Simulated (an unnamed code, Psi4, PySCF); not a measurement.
H$_{2}$AlClS, singlet, geometry from GFN2-xTB (such geometries of metal compounds can be far from the true shape), atoms displaced at random by about 0.03 Å a coordinate. Base run: R2SCAN/def2-SVP, gradient run with PySCF.

PySCF was given this input:
```python
from pyscf import gto, scf, dft

mol = gto.M(
    atom='''
Al    0.39722973    0.20019550   -0.59395431
Cl   -1.56411102    0.45055300   -0.72834115
H     1.24400811    0.44283581   -1.72954579
S     1.34804440   -0.53731304    1.26412559
H     0.13885905   -0.66600049    1.91293060
''',
    basis='def2-svp',
    verbose=4,
)

mf = dft.RKS(mol)
mf.xc = 'r2scan'
mf.kernel()
g = mf.nuc_grad_method()
grad = g.kernel()
```

Programs used: unnamed code, Psi4, PySCF; a row that names a program was run with it.

The coordinate followed is x of atom 2.

The base run was repeated with changes; each row names its change, and settings that it needs were set with it.

```
change                                                  dE/dx (Eh/bohr)  net force (Eh/bohr)
------------------------------------------------------  ---------------  -------------------
base                                                           0.052366             0.000210
grids.level = 0; grid_response = on                            0.056382             0.000000
finite difference step (bohr) = 0.05; conv_tol = 1e-11         0.052473                    -
finite difference step (bohr) = 1e-4; conv_tol = 1e-11         0.052215                    -
density fitting = on                                           0.052366             0.000210
grids.level = 5; grid_response = off                           0.052242             0.000034
conv_tol = 1e-4                                                0.052671             0.000214
grid_response = on                                             0.052215             0.000000
density fitting = on; auxbasis_response = off                  0.052564             0.000574
code = unnamed                                                  0.052238             0.000000
finite difference step (bohr) = 1e-3; conv_tol = 1e-11         0.052215                    -
code = psi4                                                    0.052224             0.001718
```

The net force is zero for an exact gradient.
